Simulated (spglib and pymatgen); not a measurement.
Simulated powder pattern, Cu Kα1, λ = 1.54056 Å (kinematic, ideal powder, no thermal factors, no anomalous dispersion; the 14 strongest lines at most, above 1 %, up to 2θ = 90°):

| 2θ (°) | I/Imax (%) |
|---|---|
| 28.51 | 65 |
| 28.54 | 65 |
| 28.61 | 60 |
| 31.92 | 48 |
| 31.97 | 100 |
| 32.05 | 100 |
| 32.10 | 54 |
| 35.09 | 53 |
| 35.11 | 47 |
| 35.24 | 48 |
| 35.28 | 46 |
| 48.25 | 78 |
| 52.75 | 47 |
| 52.76 | 47 |

Problem. To which candidate does the pattern belong?
A. Mn(SbSe2)2, C2/m (No. 12), a = 13.3080 Å, b = 3.9780 Å, c = 15.8865 Å, α = γ = 90.00°, β = 114.68°
B. MnCuSe4, P2₁/c (No. 14), a = 6.2357 Å, b = 6.2567 Å, c = 6.2494 Å, α = γ = 90.00°, β = 90.40°
C. K2MnSe2, Ibam (No. 72), a = 7.0759 Å, b = 13.2387 Å, c = 6.5226 Å, α = β = γ = 90.00°
D. Mn(BiSe2)2, C2/m (No. 12), a = 13.3254 Å, b = 4.0788 Å, c = 15.4662 Å, α = γ = 90.00°, β = 115.43°

Solution. B, MnCuSe4, P2₁/c (No. 14), a = 6.2357 Å, b = 6.2567 Å, c = 6.2494 Å, α = γ = 90.00°, β = 90.40°

Other candidates: Mn(SbSe2)2, DFT-relaxed, Materials Project mp-1210700; Mn(BiSe2)2, DFT-relaxed, Materials Project mp-1104183; K2MnSe2, DFT-relaxed, Materials Project mp-8716.

Coordinates from mp-1221692 of the Materials Project (computed, not measured). Worked out with spglib and pymatgen to 0.01 Å.
